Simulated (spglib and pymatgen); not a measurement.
## K₃Dy(AsS₄)₂ structure problem

This cell was written in a non-standard basis with a shifted origin.

```yaml
crystal:
  lattice:
    - [4.21400, -16.44536, -8.43762]
    - [-6.69440, 6.18523, 5.89882]
    - [-6.64118, 10.31438, -2.12254]
  atoms:
    - { symbol: As, position: [0.38238, 0.77308, 0.86001] }
    - { symbol: As, position: [0.13658, 0.27308, 0.36001] }
    - { symbol: As, position: [0.94198, 0.59328, 0.15901] }
    - { symbol: As, position: [0.69618, 0.09328, 0.65901] }
    - { symbol: Dy, position: [0.79588, 0.18318, 0.00951] }
    - { symbol: Dy, position: [0.28268, 0.68318, 0.50951] }
    - { symbol: K, position: [0.53928, 0.43318, 0.75951] }
    - { symbol: K, position: [0.77768, 0.68318, 0.50951] }
    - { symbol: K, position: [0.04378, 0.18318, 0.00951] }
    - { symbol: K, position: [0.53928, 0.93318, 0.25951] }
    - { symbol: K, position: [0.30088, 0.18318, 0.00951] }
    - { symbol: K, position: [0.03478, 0.68318, 0.50951] }
    - { symbol: S, position: [0.53858, 0.12968, 0.41541] }
    - { symbol: S, position: [0.79698, 0.55368, 0.13361] }
    - { symbol: S, position: [0.51088, 0.09038, 0.69851] }
    - { symbol: S, position: [0.18618, 0.23668, 0.60361] }
    - { symbol: S, position: [0.30238, 0.81268, 0.88541] }
    - { symbol: S, position: [0.77618, 0.05368, 0.63361] }
    - { symbol: S, position: [0.28158, 0.31268, 0.38541] }
    - { symbol: S, position: [0.88348, 0.93668, 0.23541] }
    - { symbol: S, position: [0.53998, 0.73668, 0.10361] }
    - { symbol: S, position: [0.91468, 0.27598, 0.32051] }
    - { symbol: S, position: [0.17448, 0.43668, 0.73541] }
    - { symbol: S, position: [0.19508, 0.92968, 0.28361] }
    - { symbol: S, position: [0.16388, 0.59038, 0.19851] }
    - { symbol: S, position: [0.90408, 0.42968, 0.78361] }
    - { symbol: S, position: [0.89238, 0.62968, 0.91541] }
    - { symbol: S, position: [0.56768, 0.77598, 0.82051] }
```

Reduce this cell to its standard setting and name the space group.

Monoclinic, point group 2/m, Pearson symbol mS56; the primitive cell holds 28 atoms. Sites, in one of the equivalent choices of origin:

Space group C2/c (No. 15); a = 10.586 Å, b = 18.958 Å, c = 9.022 Å, α = γ = 90.00°, β = 117.61°

```tsv
atom	site	symmetry	x	y	z
K	4e	2	0.0000	0.7384	0.2500
K	4b	-1	0.0000	0.5000	0.0000
K	4e	2	0.0000	0.0045	0.7500
Dy	4e	2	0.0000	0.2434	0.2500
As	8f	1	0.2202	0.1229	0.6005
S	8f	1	0.2981	0.1735	0.4390
S	8f	1	0.0103	0.1455	0.0241
S	8f	1	0.2527	0.0104	0.6259
S	8f	1	0.1762	0.3231	0.1559
```

Structure: Materials Project mp-866661, relaxed with DFT. By spglib and pymatgen, symprec 0.01 Å.
